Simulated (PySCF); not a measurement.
Gas-phase reaction: 4 CF + 3 C2H4 → 4 CHF + 2 C3H4 (propyne)

Computed with PySCF and rigid-rotor harmonic-oscillator thermochemistry at 1 bar. † marks an energy on the PBE0/def2-TZVP geometry and frequencies; other levels use their own. CCSD(T) freezes the core. Open shells (unrestricted): CF (multiplicity 2); the rest are closed-shell singlets. Spin-orbit splitting is ignored; it lowers the true energy and changes the entropy of CF. CHF: computed as isolated molecules; such fragments, hydroxides, amides, oligomers or adducts are transient or little studied in the gas. CCSD(T) isn't extrapolated to the basis-set limit.

CCSD(T)/def2-TZVPP† gives ΔH°(298 K) = -154 kJ.

**Question.** What do CCSD(T)/def2-SVP†, PBE0/def2-TZVP, HF/def2-TZVP† give?

**Answer.** CCSD(T)/def2-SVP†: -136 kJ; PBE0/def2-TZVP: -129 kJ; HF/def2-TZVP†: 68 kJ. For scale, ΔH°(298 K) is -154 kJ at this level, -173 kJ at ωB97M-V/def2-TZVP†, and runs from -649 to 76 kJ over the 20 levels computed.
